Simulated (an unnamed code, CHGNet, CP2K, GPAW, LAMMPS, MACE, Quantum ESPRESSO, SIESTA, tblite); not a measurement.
# GPAW on amorphous 67HfO2-33GeO2 (mol %) (72 atoms): settings against a plane-wave reference, part 2 of 2

Wanted: GPAW inputs and outputs for amorphous 67HfO2-33GeO2 (mol %) (72 atoms), checked against a plane-wave reference.

Program: GPAW 26.7.0; the method stands at each step. Banners, paths, timers and routine set-up lines are dropped from the logs unmarked, and long logs keep their key lines alone; longer cuts are marked.

So far. Step 4 (PBE, LCAO dzp, h 0.18 Å, other mixer settings): Against the first run (39 %), the force difference from the reference is 39 % (16 SCF steps against 10): another solver or mixer reaches the same state. Step 5 (PBE, LCAO dzp, h 0.22 Å): Against the first run (39 %), the force difference from the reference is 45 %: the grid matters here.

## (6) PBE, LCAO szp(dzp), h 0.18 Å

Method: Kohn-Sham DFT, PBE, PAW, atomic orbitals (szp(dzp)).

run.py reads:

```python
import numpy as np
from ase.io import read
from gpaw import GPAW, FermiDirac

atoms = read("structure.xyz")
atoms.calc = GPAW(
    mode="lcao",
    basis="szp(dzp)",
    h=0.18,
    xc="PBE",
    kpts={"size": (1, 1, 1), "gamma": True},
    occupations=FermiDirac(0.05),
    maxiter=200,
    symmetry={"point_group": False},
    txt="gpaw.txt",
)
energy = atoms.get_potential_energy(force_consistent=True)
forces = atoms.get_forces()
print(f"energy {energy:.6f} eV")
print("forces (eV/A)")
for i, (a, f) in enumerate(zip(atoms, forces)):
    print(f"{i:4d} {a.symbol:2s} {f[0]:10.5f} {f[1]:10.5f} {f[2]:10.5f}")
print(f"Fermi level {atoms.calc.get_fermi_level():.4f} eV")
for k in range(len(atoms.calc.get_ibz_k_points())):
    for s in range(atoms.calc.get_number_of_spins()):
        e = atoms.calc.get_eigenvalues(kpt=k, spin=s)
        n = np.searchsorted(e, atoms.calc.get_fermi_level())
        print(f"k {k} spin {s} levels about the Fermi level:", np.round(e[max(n - 6, 0):n], 4).tolist(), "|", np.round(e[n:n + 6], 4).tolist())
```

structure.xyz reads:

```xyz
72
Lattice="9.97254 0.00000 0.00000 0.00000 9.97254 0.00000 0.00000 0.00000 9.97254" Properties=species:S:1:pos:R:3 pbc="T T T"
[... 72 atom lines left out: the same atoms as in the first run ...]
```

Command:

```
> OMP_NUM_THREADS=1 python run.py > output.txt
```

Log:

```text
energy -539.995050 eV
forces (eV/A)
   0 Hf   -0.59388   -0.01101    0.59564
   1 Hf    0.51081    0.55378   -0.10088
   2 Hf    1.07590    1.12022   -0.90026
   3 Hf    2.21657   -0.60503    1.31783
   4 Hf   -0.10501    0.57361   -1.37941
   5 Hf   -1.89449    0.27022    0.47886
   6 Hf   -0.11107    2.28207    0.64035
   7 Hf    0.86247   -1.01970   -0.29325
   8 Hf    1.22901    1.00261   -2.88051
   9 Hf   -0.69905   -0.15012    0.99360
  10 Hf   -0.35330    0.20942    1.13041
  11 Hf   -1.20007   -0.50819    0.25726
[...]
67 O     2.08356   -0.16607   -2.18820
  68 O    -0.20541    1.62351    0.13614
  69 O     1.71718    1.06175    0.61974
  70 O     0.69194    0.46946   -0.89808
  71 O    -1.42137   -0.37172    0.19123
Fermi level 5.9657 eV
k 0 spin 0 levels about the Fermi level: [4.4407, 4.4859, 4.6104, 4.722, 4.9783, 4.9916] | [6.9108, 7.6382, 7.9501, 8.0942, 8.2032, 8.2652]
```

gpaw.txt:

```text
Input parameters:
  mode=LCAO(),
  basis={'default': 'szp(dzp)'},
  h=0.18,
  kpts=MonkhorstPack(size=(1, 1, 1), gamma=True),
  maxiter=200,
  occupations=Occupations(name='fermi-dirac', width=0.05, fixmagmom=False),
  symmetry=Symmetry(point_group=False),
  xc=XC(name='PBE')
[... lines left out ...]
  Fermi-Dirac:
[... lines left out ...]
convergence criteria:
- Maximum [total energy] change in last 3 cyles: 0.0005 eV / valence electron
[... lines left out ...]
Converged in 11 steps
[... lines left out ...]
  Free energy:    -539.995050
[... lines left out ...]
Fermi level: 5.966
[... lines left out ...]
|          0 |       -57.571 |     2.000 |
|        ... |               |           |
|        248 |         4.334 |     2.000 |
|        249 |         4.433 |     2.000 |
[...]
|        263 |         8.457 |     0.000 |
|        ... |               |           |
|        311 |        11.063 |     0.000 |
Gap: 1.919 eV
Transition (v -> c):
  (s=0, k=0, n=255, [0.00, 0.00, 0.00]) -> (s=0, k=0, n=256, [0.00, 0.00, 0.00])
No difference between direct/indirect transitions
```

Against the reference:

```yaml
r_m_s_force_component: 0.9698 eV/Å
r_m_s_difference_of_force_components: 347.7 meV/Å
longest_difference_of_force_vectors: 1552 meV/Å
force_difference_over_r_m_s_force: 47.07 %
slope_of_forces_against_the_reference_s: 1.251
correlation_of_force_components: 0.9529
spacing_of_highest_filled_and_lowest_empty_level: 1.919 eV
gap_difference: -0.146 eV
```

This is a coarse setting, run to see what it loses.

Against the first run (39 %), the force difference from the reference is 47 %, with 760 basis functions against 1192: the smaller basis costs accuracy.

## (7) All runs compared

Differences are against the plane-wave reference, forces as r.m.s. over components; share is that over the reference's r.m.s. force, slope the least-squares factor from reference forces to these. Total energies of different programs have different zeros and aren't compared.

```csv
run,"Δ force, r.m.s. (meV/Å)",share (%),slope,Δ gap (eV),cores
reference,-,-,-,-,4
"GPAW PBE, LCAO dzp, h 0.18 Å",285,38.6,1.205,-0.108,1
"GPAW PBE, grid h 0.2 Å",133,18.0,1.079,-0.0053,2
"GPAW PBE, LCAO dzp, h 0.18 Å, other mixer settings",286,38.7,1.206,-0.108,1
"GPAW PBE, LCAO dzp, h 0.22 Å (coarse)",334,45.2,1.216,-0.106,1
"GPAW PBE, LCAO szp(dzp), h 0.18 Å (coarse)",348,47.1,1.251,-0.146,1
```

Rows marked coarse were listed beforehand as settings not expected to be converged; some can still land near the reference.

Within one program, basis, potentials and functional, energies share a zero. Each run against its twin at the usual cutoff or grid and solver:

| run | twin | Δ energy (meV/atom) | Δ force, r.m.s. (meV/Å) |
| --- | --- | --- | --- |
| GPAW PBE, LCAO dzp, h 0.18 Å, other mixer settings | LCAO dzp, h 0.18 Å | 0 | 2.10 |
| GPAW PBE, LCAO dzp, h 0.22 Å | LCAO dzp, h 0.18 Å | 208 | 132 |

## (8) Results

- nearest in forces: GPAW PBE, grid h 0.2 Å, 18 %

PBE on plane waves or a grid with other potentials, cutoffs or grids, coarse settings apart, differs from the reference by 18 % (GPAW PBE, grid h 0.2 Å) of the r.m.s. force; potentials, valence shells or grid differ, and the table alone doesn't part them. The PBE runs in local orbitals, coarse settings apart, differ by 39 % in each run; basis, grid and potentials can all enter. Runs with settings chosen to be coarse differ by 45 % (GPAW PBE, LCAO dzp, h 0.22 Å) to 47 % (GPAW PBE, LCAO szp(dzp), h 0.18 Å), their programs' other errors included. GPAW PBE, LCAO dzp, h 0.18 Å, other mixer settings stiffens the forces by a factor of 1.21 while following their directions (correlation 0.965); the slopes of the 5 GPAW runs lie between 1.08 and 1.25. At the same functional, gaps differ from the reference's 2.07 eV by between -0.15 and -0.01 eV. The potentials hold different valence shells: 816 electrons in the reference, 512 in GPAW; this bears on differences. GPAW's setups keep the filled d shell of Ge in the core. The quench rate of 20 K/ps is many orders above laboratory rates, so the cell is likely richer in defects and strain than a real sample. The network of bonds at the start is that of the classical potential that made the cell, and needn't be the one that DFT or experiment would give. The reference's stress is far from hydrostatic: its diagonal is -7.9, -4.1, -1.9 GPa, compression counted positive. The reference's pressure of -4.7 GPa belongs to a cell and atoms that aren't relaxed at this level. The electronic-structure runs sample only Γ, in a cell whose shortest periodic width is 10 Å. Spin–orbit coupling is left out, which matters for the levels of the heavy elements.

[Also dropped from logs without a mark: logging warnings of Python, and SIESTA's first energy breakdown and zero terms.]

[Logs are printed without paths, hosts, clocks, repeated set-up lines and the standing remarks that a program may print on its own settings, such as how far it seeks lower states.]

[Hosts, paths, dates, database ids (printed as entryN), source tags and the programs' standing remarks are cut or masked in the printed files.]

[This study's Quantum ESPRESSO runs used version 7.5.]
